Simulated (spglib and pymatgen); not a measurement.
CeAsRh: one structure

```xyz
6
Lattice="4.2761 0.0000 0.0000 -2.1380 3.7032 0.0000 0.0000 0.0000 7.6323" Properties=species:S:1:pos:R:3 pbc="T T T"
Ce     0.0000     0.0000     0.0000
Ce     0.0000     0.0000     3.8161
As     2.1380     1.2344     5.7242
As     0.0000     2.4688     1.9081
Rh     2.1380     1.2344     1.9081
Rh     0.0000     2.4688     5.7242
```

Q: What is the symmetry of this crystal? Give space group, standard cell and sites.

A: Hexagonal, point group 6/mmm, Pearson symbol hP6; the primitive cell holds 6 atoms. Sites, in one of the equivalent choices of origin:

Space group P6₃/mmc (No. 194); a = 4.276 Å, b = 4.276 Å, c = 7.632 Å, α = 90.00°, β = 90.00°, γ = 120.00°

```tsv
atom	site	symmetry	x	y	z
Ce	2a	-3m.	0.0000	0.0000	0.0000
As	2c	-6m2	0.3333	0.6667	0.2500
Rh	2d	-6m2	0.6667	0.3333	0.2500
```

The structure is the DFT-relaxed one (GGA, GGA+U or r2SCAN) of Materials Project entry mp-1183832. Analysis: spglib and pymatgen, 0.01 Å.
